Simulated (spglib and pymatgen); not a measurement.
NaPr(CO3)2 in Pmc2₁

Space group Pmc2₁ (No. 26); a = 5.1876 Å, b = 6.4341 Å, c = 7.2015 Å, α = β = γ = 90.00°

```
atom  site  symmetry       x       y       z
----  ----  --------  ------  ------  ------
Na      2a       m..  0.0000  0.4822  0.0277
Pr      2b       m..  0.5000  0.1291  0.3278
C       2b       m..  0.5000  0.5809  0.2430
C       2a       m..  0.0000  0.0369  0.9985
O       2a       m..  0.0000  0.1415  0.4153
O       4c         1  0.2874  0.4842  0.2802
O       4c         1  0.2198  0.1257  0.0339
O       2b       m..  0.5000  0.2359  0.6653
```

Q: List all atoms of the conventional cell.

A: 20 atoms, in fractional coordinates:

| atom | x | y | z |
|---|---|---|---|
| Na | 0.0000 | 0.4822 | 0.0277 |
| Na | 0.0000 | 0.5178 | 0.5277 |
| Pr | 0.5000 | 0.1291 | 0.3278 |
| Pr | 0.5000 | 0.8709 | 0.8278 |
| C | 0.5000 | 0.4191 | 0.7430 |
| C | 0.5000 | 0.5809 | 0.2430 |
| C | 0.0000 | 0.0369 | 0.9985 |
| C | 0.0000 | 0.9631 | 0.4985 |
| O | 0.0000 | 0.1415 | 0.4153 |
| O | 0.0000 | 0.8585 | 0.9153 |
| O | 0.2874 | 0.4842 | 0.2802 |
| O | 0.2874 | 0.5158 | 0.7802 |
| O | 0.7126 | 0.4842 | 0.2802 |
| O | 0.7126 | 0.5158 | 0.7802 |
| O | 0.2198 | 0.1257 | 0.0339 |
| O | 0.2198 | 0.8743 | 0.5339 |
| O | 0.7802 | 0.1257 | 0.0339 |
| O | 0.7802 | 0.8743 | 0.5339 |
| O | 0.5000 | 0.2359 | 0.6653 |
| O | 0.5000 | 0.7641 | 0.1653 |

The structure is the DFT-relaxed one (GGA, GGA+U or r2SCAN) of Materials Project entry mp-1210097. Worked out with spglib and pymatgen to 0.01 Å.
